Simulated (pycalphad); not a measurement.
CALPHAD calculation (pycalphad, COST 507 light-alloy database (1999)), 1 atm. The database dates from 1999; later assessments differ in places, in temperatures and in the compounds included. Phase fractions are per mole of atoms.

Give the equilibrium state of Mg-6.344Li-1.503Al (wt.%) at 670 K.

hcp, fraction 0.857, with 5.8 Li, 1.5 Al wt.%; bcc, fraction 0.143, with 9.7 Li, 1.6 Al wt.%.

Give the equilibrium state of Mg-6.344Li-1.503Al (wt.%) at 850 K.

hcp, fraction 0.603, with 5.4 Li, 0.65 Al wt.%; liquid, fraction 0.397, with 7.9 Li, 2.9 Al wt.%.
